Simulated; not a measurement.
A self-consistent single point of MgF₂ (P4_2/mnm, 6 atoms in the cell) with the unnamed code.

Method: HSE06, default PAW files made with PBE (plane waves; the unnamed code).

```xyz
6
Lattice="4.6692 0.0000 0.0000 0.0000 4.6692 0.0000 0.0000 0.0000 3.0834" Properties=species:S:1:pos:R:3 pbc="T T T"
Mg     2.3346     2.3346     1.5417
Mg     0.0000     0.0000     0.0000
F      3.2548     3.2548     0.0000
F      1.4144     1.4144     0.0000
F      3.7490     0.9202     1.5417
F      0.9202     3.7490     1.5417
```

Reference input (self-consistent single point, DFT, HSE06, plane waves, default PAW files made with PBE): basis.ecutwfc = 420 eV; kpoints.mp_grid.grid = 4 4 6; hamiltonian.xc = hse06; hamiltonian.pseudopotentials = {kind: paw} (the program's default PAW files); scf.occupations.method = gaussian; scf.occupations.width = 0.02 eV. This run's input differs from it in these lines:

Input for the unnamed code:
```diff
@@ -13,3 +13,3 @@
 basis:
-  ecutwfc: 420.0
+  ecutwfc: 295.0
 kpoints:
```

The program printed (abridged):

```
   [... inner SCF lines left out ...]
SCF 1 stopped early in 3 iterations: F = -7087.945826 eV  dr2 = 4.32e-3
Functional: x = pbe(κ = 0.804, μ = 0.2195149727645171) + 0.25 (exact − pbe) at short range (hse, ω = 0.20786987370883472 Å⁻¹), c = pbe(β = 0.06672455060314922); HSE06 as pw.x's `hse` composes it (authors' and Libxc's form: `xc: wpbeh`)
Exchange kernel: α = 0.2500, screened, ω = 0.2079 Å⁻¹, Wigner–Seitz truncation, v(0) = 1043.6022 eV·Å³, q-mesh 4×4×6, nearest image of the exchange supercell L = 18.50 Å, pair-density grid 27×27×18, without the augmentation charges, whose exchange [...]
SCF 2 stopped early in 6 iterations: F = -7088.509667 eV  dr2 = 2.05e-6
hybrid outer 1: dexx = +9.328e-3 eV, tail = 7.00e-5 eV
Exchange kernel: α = 0.2500, screened, ω = 0.2079 Å⁻¹, Wigner–Seitz truncation, v(0) = 1043.6022 eV·Å³, q-mesh 4×4×6, nearest image of the exchange supercell L = 18.50 Å, pair-density grid 27×27×18, without the augmentation charges, whose exchange [...]
SCF 3 converged in 4 iterations: F = -7088.509937 eV  dr2 = 4.76e-10
hybrid outer 2: dexx = +4.261e-7 eV, tail = 3.01e-8 eV, Δε = 2.25e-3 eV (about 7.65e-5 eV left of the loop's levels), ΔF = 8.41e-4 eV/Å (tail 4.09e-4)
hybrid SCF converged: 2 outer / 10 inner (+3 warm-up), last move |dexx| = 4.26e-7 eV, tail = 3.01e-8 eV
Stability not checked (fock_operator)
Free energy (F): -7088.509937 eV
Frozen-core exchange: fock
Internal energy: -7088.509937 eV  (E = F + TS)
E sigma→0 (E₀):  -7088.509937 eV
Fermi energy:    4.982488 eV
--- Forces (eV/Å), atoms counted from 1 ---
  atom   1  Mg     0.00000000    -0.00000000     0.00000000
  atom   2  Mg     0.00000000     0.00000000     0.00000000
  atom   3  F     -0.06653497    -0.06653497     0.00000000
  atom   4  F      0.06653497     0.06653497     0.00000000
  atom   5  F      0.06653497    -0.06653497     0.00000000
  atom   6  F     -0.06653497     0.06653497     0.00000000
--- Stress (GPa, compression-positive) ---
       -2.285652       0.000000       0.000000
        0.000000      -2.285652       0.000000
        0.000000       0.000000      -2.535559
  P = ⅓ Tr σ = -2.3690 GPa (-23.690 kbar)
  The stress holds the Pulay correction. Without it, at fixed plane waves, as pw.x and ABINIT print it: P = -45.6016 GPa
```

The run converged, with 13 iterations in all over 3 SCF loops. Against the reference run the free energy goes up by 463 meV/atom, the pressure goes from -2.20 to -2.37 GPa, the largest force goes from 0.072 to 0.094 eV/Å and the gap on the mesh goes from 9.230 to 9.216 eV.

The starting cell comes from a database of computed structures (which also holds hypothetical and non-ambient phases and stackings), without a prior relaxation at this level. Its lattice was rescaled by a random factor within 2.5 % of one. The unnamed code's pressure includes its estimate of the finite-basis (Pulay) stress. Without the estimate this run gives -45.60 GPa. The cutoff lies below the one recommended for these files.

Cost on one core of a shared machine: roughly 30 s.
